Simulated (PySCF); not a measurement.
GeHF2Br, SMILES [GeH]([F])([Br])[F]. Heavy atoms are numbered as in [GeH:1]([F:2])([F:3])[Br:4]. Hydrogens are named by the atom that carries them.

The structure is a stationary point at B3LYP-D3(BJ)/def2-SVP. The structure was generated by enumeration, and PubChem lists no compound with its InChIKey, so it may never have been made.

Calculation: PySCF with ωB97X/def2-TZVPD.

Atomic charges (e), one atom of each kind:

```tsv
atom	meta-Löwdin	IAO
Ge1 (GeH)	1.28	…
F2	-0.50	…
Br4	-0.22	…
H on Ge1	-0.06	…
```

Problem. What belongs in the gaps? (An estimate is asked for; the answer gives what the named calculation found.)

Solution. 
- Ge1 (GeH), IAO: 1.33
- F2, IAO: -0.52
- Br4, IAO: -0.21
- H on Ge1, IAO: -0.09
